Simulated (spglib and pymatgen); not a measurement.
Lu(CoB)4 in P4₂/nmc

Space group P4₂/nmc, origin choice 1 (No. 137); a = 4.9785 Å, b = 4.9785 Å, c = 6.9214 Å, α = 90.00°, β = 90.00°, γ = 90.00°

| atom | site | symmetry | x | y | z |
|---|---|---|---|---|---|
| Lu | 2a | -4m2 | 0.0000 | 0.0000 | 0.0000 |
| Co | 8g | .m. | 0.0000 | 0.2467 | 0.3615 |
| B | 8g | .m. | 0.3250 | 0.0000 | 0.3429 |

The cell is strained by +3 % along [001]; perpendicular directions and fractional coordinates are kept.

Question: Which space group has the crystal after this change?

Answer: Tetragonal, point group 4/mmm (order 16, from 16), Pearson symbol tP18. (No energy is implied.) Sites in one of the equivalent settings:

Space group P4₂/nmc, origin choice 1 (No. 137); a = 4.9785 Å, b = 4.9785 Å, c = 7.1291 Å, α = 90.00°, β = 90.00°, γ = 90.00°

```
atom  site  symmetry       x       y       z
----  ----  --------  ------  ------  ------
Lu      2a      -4m2  0.0000  0.0000  0.0000
Co      8g       .m.  0.0000  0.2467  0.3615
B       8g       .m.  0.3250  0.0000  0.3429
```

Coordinates from mp-1189538 of the Materials Project (computed, not measured). (spglib and pymatgen; tolerance 0.01 Å.)
